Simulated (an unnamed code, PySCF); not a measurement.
Process, species as SMILES: FC1=CCOC1 + 7 [H][H] (H2) -> 4 C (CH4) + F (HF) + O (H2O)
Geometries: B3LYP-D3(BJ)/def2-TZVP minima from the unnamed code, one conformer each, not searched for the lowest.

Quantity: energy of full hydrogenation (electronic energy difference), in kcal/mol. Cores are frozen in the correlated levels unless marked. No spin-orbit coupling. Non-relativistic. Basis-set limits of correlation are two-point, X^-3; Hartree-Fock from the larger set. [CCSD(T)-MP2]/basis is that difference in the basis named.

RI-MP2/CBS(cc-pVTZ,cc-pVQZ)+[CCSD(T)-MP2]/cc-pVTZ (unnamed code) gives -164.8 kcal/mol.

Problem. Another calculation gave -162.9 kcal/mol. Which level was it?
A. HF/def2-TZVPD (PySCF)
B. M06-2X/def2-TZVPD (PySCF)
C. B2PLYP/def2-TZVPD (unnamed code)
D. HSE06/def2-TZVPD (unnamed code)

Solution. C, B2PLYP/def2-TZVPD (unnamed code). The others give -167.3 (HSE06), -155.8 (M06-2X), -174.9 (HF) kcal/mol.
